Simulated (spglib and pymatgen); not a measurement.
TiAlPt structure problem

A powder of TiAlPt is hexagonal.

Simulated powder pattern, Cu Kα, λ = 1.54184 Å (kinematic, ideal powder, no thermal factors, no anomalous dispersion; the 18 strongest lines at most, above 1 %, up to 2θ = 90°):

| 2θ (°) | I/Imax (%) |
|---|---|
| 23.25 | 15 |
| 28.58 | 100 |
| 33.13 | 17 |
| 40.86 | 67 |
| 40.87 | 46 |
| 50.62 | 22 |
| 53.58 | 27 |
| 56.43 | 16 |
| 59.17 | 15 |
| 67.00 | 19 |
| 69.53 | 4.6 |
| 71.99 | 7.8 |
| 74.40 | 11 |
| 74.41 | 15 |
| 83.90 | 8.1 |
| 83.92 | 17 |
| 86.24 | 10 |
| 88.56 | 7.5 |

Question: Index the lines and give the lattice centring and cell parameters.

Answer: Centring P, a = b = 4.417 Å, c = 5.408 Å, α = β = 90.00°, γ = 120.00°. Lines: 23.25° (1 0 -1 0), 28.58° (1 0 -1 1), 33.13° (0002), 40.86° (1 1 -2 0), 40.87° (1 0 -1 2), 50.62° (2 0 -2 1), 53.58° (1 1 -2 2), 56.43° (1 0 -1 3), 59.17° (2 0 -2 2), 67.00° (2 1 -3 1), 69.53° (0004), 71.99° (2 0 -2 3), 74.40° (3 0 -3 0), 74.41° (2 1 -3 2), 83.90° (3 0 -3 2), 83.92° (1 1 -2 4), 86.24° (2 1 -3 3), 88.56° (2 2 -4 0). The structure behind the pattern has space group P6₃/mmc (No. 194); the lines alone need not fix it.

Coordinates from mp-570713 of the Materials Project (computed, not measured). By spglib and pymatgen, symprec 0.01 Å.
